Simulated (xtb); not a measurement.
HNa, singlet, geometry from GFN2-xTB (such geometries of metal compounds can be far from the true shape); GFN1-xTB (xtb).

Input for xtb:
```
$ xtb mol.xyz --gfn 1 --opt --json

# file mol.xyz
2

Na    -0.00000000    -0.00000000    -0.13034799
H      0.00000000     0.00000000     1.43382793
```

What the program printed (banner, timings and long lists left out):

```
   ID    Z sym.   atoms
    1   11 Na     1
    2    1 H      2

           -------------------------------------------------
          |                Calculation Setup                |
           -------------------------------------------------

           -------------------------------------------------
          |                 G F N 1 - x T B                 |
           -------------------------------------------------

          ...................................................
          :                      SETUP                      :
          :.................................................:
          :  # basis functions                   6          :
          :  # atomic orbitals                   6          :
          :  # shells                            4          :
          :  # electrons                         2          :
          :  # halogen bonds                     0          :
          :  max. iterations                   250          :
          :  Hamiltonian                  GFN1-xTB          :
          :  restarted?                      false          :
          :  GBSA solvation                  false          :
          :  PC potential                    false          :
          :  electronic temp.          300.0000000     K    :
          :  accuracy                    1.0000000          :
          :  -> integral cutoff          0.2500000E+02      :
          :  -> integral neglect         0.1000000E-07      :
          :  -> SCF convergence          0.1000000E-05 Eh   :
          :  -> wf. convergence          0.2000000E-04 e    :
          :  Broyden damping             0.4000000          :
          :  net charge                          0          :
          :  unpaired electrons                  0          :
          ...................................................

 iter      E             dE          RMSdq      gap      omega  full diag
   1     -0.8193770 -0.819377E+00  0.207E+00    5.26       0.0  T
   2     -0.8194317 -0.546583E-04  0.125E+00    5.33       1.0  T
   3     -0.8194333 -0.160809E-05  0.485E-02    5.37       1.5  T
   4     -0.8194358 -0.253215E-05  0.560E-04    5.36     126.3  T
   5     -0.8194358 -0.263301E-09  0.564E-05    5.36    1252.9  T
   6     -0.8194358 -0.262457E-12  0.102E-06    5.36   69635.0  T

   *** convergence criteria satisfied after 6 iterations ***

         :::::::::::::::::::::::::::::::::::::::::::::::::::::
         ::                     SUMMARY                     ::
         :::::::::::::::::::::::::::::::::::::::::::::::::::::
         :: total energy              -0.812473164117 Eh    ::
         :: gradient norm              0.030876781004 Eh/a0 ::
         :: HOMO-LUMO gap              5.355114715163 eV    ::
         ::.................................................::
         :: SCC energy                -0.819435828880 Eh    ::
         :: -> electrostatic           0.021594066385 Eh    ::
         :: repulsion energy           0.007052892060 Eh    ::
         :: dispersion energy         -0.000090227297 Eh    ::
         :: halogen bond corr.         0.000000000000 Eh    ::
         :: add. restraining           0.000000000000 Eh    ::
         :: total charge               0.000000000000 e     ::
         :::::::::::::::::::::::::::::::::::::::::::::::::::::

      -----------------------------------------------------------
     |                   =====================                   |
     |                        A N C O P T                        |
     |                   =====================                   |
     |               Approximate Normal Coordinate               |
     |                Rational Function Optimizer                |
      -----------------------------------------------------------
      -----------------------------------------------------------
     |                   =====================                   |
[...]
 * total energy  :    -0.8124732 Eh     change       -0.4440892E-15 Eh
 * total energy  :    -0.8145759 Eh     change       -0.2102771E-02 Eh
 * total energy  :    -0.8154473 Eh     change       -0.8714133E-03 Eh
 * total energy  :    -0.8155528 Eh     change       -0.1054950E-03 Eh
 * total energy  :    -0.8155573 Eh     change       -0.4438089E-05 Eh
   *** GEOMETRY OPTIMIZATION CONVERGED AFTER 5 ITERATIONS ***
[...]
          :  -> integral cutoff          0.2500000E+02      :
          :  -> integral neglect         0.1000000E-07      :
          :  -> SCF convergence          0.1000000E-05 Eh   :
          :  -> wf. convergence          0.2000000E-04 e    :
          :  Broyden damping             0.4000000          :
          :  net charge                          0          :
          :  unpaired electrons                  0          :
          ...................................................

 iter      E             dE          RMSdq      gap      omega  full diag
   1     -0.8175551 -0.817555E+00  0.379E-12    5.21       0.0  T
   2     -0.8175551  0.444089E-15  0.113E-12    5.21  100000.0  T
   3     -0.8175551 -0.666134E-15  0.381E-13    5.21  100000.0  T

   *** convergence criteria satisfied after 3 iterations ***

         :::::::::::::::::::::::::::::::::::::::::::::::::::::
         ::                     SUMMARY                     ::
         :::::::::::::::::::::::::::::::::::::::::::::::::::::
         :: total energy              -0.815557281163 Eh    ::
         :: gradient norm              0.000353459622 Eh/a0 ::
         :: HOMO-LUMO gap              5.209148271426 eV    ::
         ::.................................................::
         :: SCC energy                -0.817555057075 Eh    ::
         :: -> electrostatic           0.022408509354 Eh    ::
         :: repulsion energy           0.002088082433 Eh    ::
         :: dispersion energy         -0.000090306520 Eh    ::
         :: halogen bond corr.         0.000000000000 Eh    ::
         :: add. restraining           0.000000000000 Eh    ::
         :: total charge              -0.000000000000 e     ::
         :::::::::::::::::::::::::::::::::::::::::::::::::::::

           -------------------------------------------------
          |                Property Printout                |
           -------------------------------------------------

    * Orbital Energies and Occupations

         #    Occupation            Energy/Eh            Energy/eV
      -------------------------------------------------------------
         1        2.0000           -0.3526230              -9.5954 (HOMO)
         2                         -0.1611903              -4.3862 (LUMO)
         3                         -0.1175868              -3.1997
         4                         -0.1175868              -3.1997
         5                          0.0034318               0.0934
         6                          0.2271764               6.1818
      -------------------------------------------------------------
                  HL-Gap            0.1914327 Eh            5.2091 eV
             Fermi-level           -0.2569066 Eh           -6.9908 eV

  Mulliken/CM5 charges         n(s)   n(p)   n(d)
     1Na    0.39601  0.41591   0.372  0.232  0.000
     2H    -0.39601 -0.41591   1.396  0.000  0.000

Wiberg/Mayer (AO) data.
largest (>0.10) Wiberg bond orders for each atom

 ---------------------------------------------------------------------------
     #   Z sym  total        # sym  WBO       # sym  WBO       # sym  WBO
 ---------------------------------------------------------------------------
     1  11 Na   0.843 --     2 H    0.843
     2   1 H    0.843 --     1 Na   0.843
 ---------------------------------------------------------------------------

Topologies differ in total number of bonds
Writing topology from bond orders to xtbtopo.mol

 dipole moment from electron density (au)
     X       Y       Z
   0.0000   0.0000  -2.9527  total (Debye):    7.505

optimized geometry written to: xtbopt.xyz

           -------------------------------------------------
          | TOTAL ENERGY               -0.815557281163 Eh   |
          | GRADIENT NORM               0.000353459622 Eh/α |
          | HOMO-LUMO GAP               5.209148271426 eV   |
           -------------------------------------------------

normal termination of xtb
```
